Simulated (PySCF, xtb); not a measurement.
BHN, SMILES N=[B] (connectivity only; charge and spin as stated), charge +1, multiplicity 1.

GFN2-xTB run with xtb 6.7.1 at its own geometry gives an orbital gap of 2.20 eV.

Geometry optimised at ωB97X-D3(BJ)/def2-TZVPD. The spin state was assumed, not searched. The isomer is the one that the SMILES or the coordinates give; other isomers of the formula were not compared.

Problem. What does ωB97X/def2-TZVPD (PySCF) give? (Estimate from the structure and the level; the computed values follow.)

Solution. gap 8.40 eV (levels -19.75 and -11.35 eV).
